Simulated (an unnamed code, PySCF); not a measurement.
Isomers of C3H4N2: 1 is c1c[nH]cn1, 2 is c1ccn[nH]1; one conformer of each (the lowest of an xTB search), B3LYP-D3(BJ)/def2-TZVP minima.
Isomer 1 (charge 0, multiplicity 1):
```xyz
9

C      1.229    -0.136    -0.011
C      0.374     0.931     0.039
N     -0.888     0.381     0.021
C     -0.742    -0.972    -0.040
N      0.523    -1.315    -0.060
H      2.306    -0.123    -0.015
H      0.538     1.992     0.085
H     -1.756     0.888     0.046
H     -1.583    -1.646    -0.066
```
Isomer 2 (charge 0, multiplicity 1):
```xyz
9

C     -0.818     0.595    -0.079
C     -0.920    -0.810    -0.029
N      0.271    -1.387     0.075
N      1.138    -0.359     0.091
C      0.533     0.848     0.001
H     -1.611     1.318    -0.161
H     -1.808    -1.421    -0.063
H      2.122    -0.552     0.164
H      1.093     1.768     0.001
```

No zero-point or thermal terms.

Rows in 6-31G* carry no dispersion term and start afresh at each structure (6-31G* with six Cartesian d functions).

Programs: unnamed code; PySCF for 6-31G* rows, the dispersion terms. Values without a source in brackets are computed.

Q: Predict the electronic energy of isomer 2 less that of isomer 1 from HF/6-31G*.

A: 13.2 kcal/mol
